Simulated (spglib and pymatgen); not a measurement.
## Mg$_{2}$P$_{2}$O$_{7}$ in C2/m

Space group C2/m (No. 12); a = 6.4403 Å, b = 8.2769 Å, c = 4.4980 Å, α = γ = 90.00°, β = 103.53°

| atom | site | symmetry | x | y | z |
|---|---|---|---|---|---|
| Mg | 4h | 2 | 0.5000 | 0.1879 | 0.5000 |
| P | 4i | m | 0.2801 | 0.5000 | 0.0932 |
| O | 8j | 1 | 0.2734 | 0.3478 | 0.2797 |
| O | 2a | 2/m | 0.0000 | 0.0000 | 0.0000 |
| O | 4i | m | 0.3809 | 0.0000 | 0.2128 |

Problem. List all atoms of the conventional cell.

Solution. 22 atoms, in fractional coordinates:

| atom | x | y | z |
|---|---|---|---|
| Mg | 0.0000 | 0.3121 | 0.5000 |
| Mg | 0.0000 | 0.6879 | 0.5000 |
| Mg | 0.5000 | 0.1879 | 0.5000 |
| Mg | 0.5000 | 0.8121 | 0.5000 |
| P | 0.2199 | 0.0000 | 0.9068 |
| P | 0.2801 | 0.5000 | 0.0932 |
| P | 0.7199 | 0.5000 | 0.9068 |
| P | 0.7801 | 0.0000 | 0.0932 |
| O | 0.2266 | 0.1522 | 0.7203 |
| O | 0.2266 | 0.8478 | 0.7203 |
| O | 0.2734 | 0.3478 | 0.2797 |
| O | 0.2734 | 0.6522 | 0.2797 |
| O | 0.7266 | 0.3478 | 0.7203 |
| O | 0.7266 | 0.6522 | 0.7203 |
| O | 0.7734 | 0.1522 | 0.2797 |
| O | 0.7734 | 0.8478 | 0.2797 |
| O | 0.0000 | 0.0000 | 0.0000 |
| O | 0.5000 | 0.5000 | 0.0000 |
| O | 0.1191 | 0.5000 | 0.7872 |
| O | 0.3809 | 0.0000 | 0.2128 |
| O | 0.6191 | 0.0000 | 0.7872 |
| O | 0.8809 | 0.5000 | 0.2128 |

The structure is the DFT-relaxed one (GGA, GGA+U or r2SCAN) of Materials Project entry mp-5427. (spglib and pymatgen; tolerance 0.01 Å.)
